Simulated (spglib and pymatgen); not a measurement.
Space group P2₁/c (No. 14); a = 5.3990 Å, b = 5.7300 Å, c = 9.3893 Å, α = γ = 90.00°, β = 124.53°

| atom | site | symmetry | x | y | z |
|---|---|---|---|---|---|
| Gd | 4e | 1 | 0.2296 | 0.9310 | 0.2476 |
| Ti | 2b | -1 | 0.5000 | 0.5000 | 0.5000 |
| Zn | 2c | -1 | 0.0000 | 0.0000 | 0.5000 |
| O | 4e | 1 | 0.8506 | 0.1834 | 0.0536 |
| O | 4e | 1 | 0.2580 | 0.2077 | 0.4385 |
| O | 4e | 1 | 0.6293 | 0.0414 | 0.2421 |

### Question
Treat the ions as point charges Gd +3, Ti +4, Zn +2, O -2: what are the Madelung potentials and the lattice sum per formula unit?

### Answer
Ewald energy -340.69 eV per Gd2TiZnO6 (-32871 kJ/mol). Potentials: Gd (4e) -29.62 V, Ti (2b) -43.85 V, Zn (2c) -26.32 V, O (4e at 0.851, 0.183, 0.054) 23.04 V, O (4e at 0.258, 0.208, 0.439) 22.66 V, O (4e at 0.629, 0.041, 0.242) 23.22 V (zero of potential: the cell average). This is the point-charge term alone, without repulsion, polarisation or covalency.

The structure is the DFT-relaxed one (GGA, GGA+U or r2SCAN) of Materials Project entry mp-1105276. Worked out with spglib and pymatgen to 0.01 Å.
